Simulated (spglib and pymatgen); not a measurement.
Space group P6₃/mmc (No. 194); a = 3.319 Å, b = 3.319 Å, c = 14.582 Å, α = 90.00°, β = 90.00°, γ = 120.00°

```tsv
atom	site	symmetry	x	y	z
Zr	4f	3m.	0.3333	0.6667	0.0868
Al	2d	-6m2	0.6667	0.3333	0.2500
C	2a	-3m.	0.0000	0.0000	0.0000
```

The cell is strained by -3 % along [111]; perpendicular directions and fractional coordinates are kept.

Task: What space group results, and how do the sites split?

Result: Monoclinic, point group 2/m (order 4, from 24), Pearson symbol mS16. (No energy is implied.) Sites in one of the equivalent settings:

Space group C2/c (No. 15); a = 3.315 Å, b = 5.749 Å, c = 14.166 Å, α = 90.00°, β = 90.76°, γ = 90.00°

```
atom  site  symmetry       x       y       z
----  ----  --------  ------  ------  ------
Zr      8f         1  0.0000  0.3333  0.0868
Al      4e         2  0.0000  0.6667  0.2500
C       4a        -1  0.0000  0.0000  0.0000
```

The structure is the DFT-relaxed one (GGA, GGA+U or r2SCAN) of Materials Project entry mp-3886. (spglib and pymatgen; tolerance 0.01 Å.)
